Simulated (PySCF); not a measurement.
Pb(I)(NH2) (H2INPb), SMILES [NH2][Pb][I] (connectivity only; charge and spin as stated), neutral, multiplicity 1. Atoms are numbered in the order given.

```xyz
5

Pb     0.2485     1.0298     0.0000
I     -0.0447    -1.8334     0.0000
N     -1.8736     1.3949     0.0000
H     -2.5711     0.6428     0.0000
H     -2.3205     2.3179     0.0000
```
Charge 0, spin multiplicity 1.

Geometry: PBE-D3(BJ)/def2-SVP. The def2 effective core potentials stand for the cores of I, Pb; spin–orbit coupling is left out. One conformer was computed; it need not be the lowest.

Calculation: TDA-ωB97X/def2-SVPD in PySCF.

Vertical excitations. Gas-phase values at a fixed geometry. State labels are in the subgroup Cs.

| state | symmetry | energy (eV) | λ (nm) | f | main pairs |
|---|---|---|---|---|---|
| S1 | A" | 3.92 | 316 | 0.010 | HOMO→LUMO 82 %, HOMO−2→LUMO 15 % |
| S2 | A" | 4.24 | 292 | 0.006 | HOMO−2→LUMO 83 %, HOMO→LUMO 15 % |
| S3 | A' | 4.25 | 292 | 0.030 | HOMO−1→LUMO 91 % |
| S4 | A' | 4.90 | 253 | 0.048 | HOMO−3→LUMO 64 %, HOMO→LUMO+1 26 % |
| S5 | A" | 4.91 | 253 | 0.011 | HOMO−1→LUMO+1 92 % |
| S6 | A' | 4.99 | 248 | 0.031 | HOMO→LUMO+1 59 %, HOMO−3→LUMO 21 %, HOMO−2→LUMO+1 11 % |
| S7 | A" | 5.53 | 224 | 0.007 | HOMO−3→LUMO+1 83 % |
| S8 | A" | 5.75 | 216 | 0.016 | HOMO−4→LUMO 91 % |
| S9 | A' | 6.05 | 205 | 0.637 | HOMO−2→LUMO+1 59 %, HOMO→LUMO+2 19 % |
| S10 | A" | 6.07 | 204 | 0.019 | HOMO−1→LUMO+2 48 %, HOMO−3→LUMO+2 22 % |
| T1 | A' | 3.34 | 372 | 0 | HOMO−1→LUMO 56 %, HOMO−3→LUMO 41 % |
| T2 | A" | 3.47 | 357 | 0 | HOMO−2→LUMO 47 %, HOMO→LUMO 46 % |
| T3 | A" | 4.10 | 302 | 0 | HOMO→LUMO 50 %, HOMO−2→LUMO 48 % |
| T4 | A' | 4.20 | 296 | 0 | HOMO−3→LUMO 55 %, HOMO−1→LUMO 41 % |
Triplets are in the Tamm–Dancoff approximation.
